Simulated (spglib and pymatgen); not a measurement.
# KGaSb₄ in Pnma

```cif
data_Ga4K4Sb16
_chemical_formula_sum 'K4 Ga4 Sb16'
_space_group_name_H-M_alt 'Pnma'
_space_group_IT_number 62
_space_group_name_Hall '-P 2ac 2n'
_cell_length_a 10.50251
_cell_length_b 4.24280
_cell_length_c 17.99406
_cell_angle_alpha 90.000
_cell_angle_beta 90.000
_cell_angle_gamma 90.000
loop_
_space_group_symop_operation_xyz
  'x, y, z'
  '-x, -y, -z'
  '-x+1/2, -y, z+1/2'
  'x+1/2, y, -z+1/2'
  'x+1/2, -y+1/2, -z+1/2'
  '-x+1/2, y+1/2, z+1/2'
  '-x, y+1/2, -z'
  'x, -y+1/2, z'
loop_
_atom_site_label
_atom_site_type_symbol
_atom_site_symmetry_multiplicity
_atom_site_Wyckoff_symbol
_atom_site_fract_x
_atom_site_fract_y
_atom_site_fract_z
_atom_site_occupancy
K1 K 4 c 0.32001 0.25000 0.06613 1
Ga1 Ga 4 c 0.18268 0.25000 0.86921 1
Sb1 Sb 4 c 0.17057 0.25000 0.39827 1
Sb2 Sb 4 c 0.11170 0.25000 0.72651 1
Sb3 Sb 4 c 0.03255 0.75000 0.05060 1
Sb4 Sb 4 c 0.06977 0.25000 0.25136 1
```

Problem. Decompose the zone-centre vibrations into irreducible representations and say which are IR or Raman active.

Solution. Point group mmm, 24 atoms in the primitive cell, 72 modes. Γ = 12Ag + 6B1g + 12B2g + 6B3g + 6Au + 12B1u + 6B2u + 12B3u. Acoustic: B1u + B2u + B3u. IR active: 11B1u + 5B2u + 11B3u. Raman active: 12Ag + 6B1g + 12B2g + 6B3g. Silent: 6Au. (Labels as in phonopy's character tables, standard setting.)

Structure: Materials Project mp-29374, relaxed with DFT. By spglib and pymatgen, symprec 0.01 Å.
